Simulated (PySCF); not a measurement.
Gas-phase reaction: 6 InI + O2 → 2 InI3 + 2 In2O

Energies from PySCF (xtb for GFN2), thermal terms from the rigid-rotor harmonic-oscillator model, ideal gas at 1 bar. † marks an energy on the PBE0/def2-TZVP geometry and frequencies; other levels use their own. MP2 freezes the core. Open shells (unrestricted): O2 (multiplicity 3); the rest are closed-shell singlets. GFN2 has no spin-polarisation term. I, In: scalar-relativistic def2 core potential, no spin-orbit coupling. MP2 isn't extrapolated to the basis-set limit; its ΔH°(298 K) is -456.3 kJ in def2-SVP and -477.1 kJ in def2-TZVPP. The harmonic model lacks anharmonicity and excited electronic states, which grow with temperature; levels with a mode under 35 cm⁻¹ are left out. Soft modes under 120 cm⁻¹ make the harmonic entropy rough for InI3, In2O.

```json
[
 {"level": "GFN2-xTB", "ΔE electronic, kJ": "-500", "ΔH°(298 K), kJ": "-495", "ΔS°(298 K), J/K": "-409", "ΔG°(2000 K), kJ": "257"},
 {"level": "MP2/def2-SVP†", "ΔE electronic, kJ": "-463", "ΔH°(298 K), kJ": "-456", "ΔS°(298 K), J/K": "-402", "ΔG°(2000 K), kJ": "287"},
 {"level": "MP2/def2-TZVPP†", "ΔE electronic, kJ": "-483", "ΔH°(298 K), kJ": "-477", "ΔS°(298 K), J/K": "-402", "ΔG°(2000 K), kJ": "267"},
 {"level": "PBE/def2-SVP", "ΔE electronic, kJ": "-298", "ΔH°(298 K), kJ": "-291", "ΔS°(298 K), J/K": "-388", "ΔG°(2000 K), kJ": "423"},
 {"level": "PBE/def2-TZVP†", "ΔE electronic, kJ": "-335", "ΔH°(298 K), kJ": "-329", "ΔS°(298 K), J/K": "-402", "ΔG°(2000 K), kJ": "415"},
 {"level": "PBE0/def2-TZVP", "ΔE electronic, kJ": "-346", "ΔH°(298 K), kJ": "-340", "ΔS°(298 K), J/K": "-402", "ΔG°(2000 K), kJ": "404"},
 {"level": "ωB97X-V/def2-TZVP†", "ΔE electronic, kJ": "-417", "ΔH°(298 K), kJ": "-411", "ΔS°(298 K), J/K": "-402", "ΔG°(2000 K), kJ": "333"}
]
```
ΔH° is lowest at GFN2-xTB and highest at PBE/def2-SVP. No reference value is set beside these.
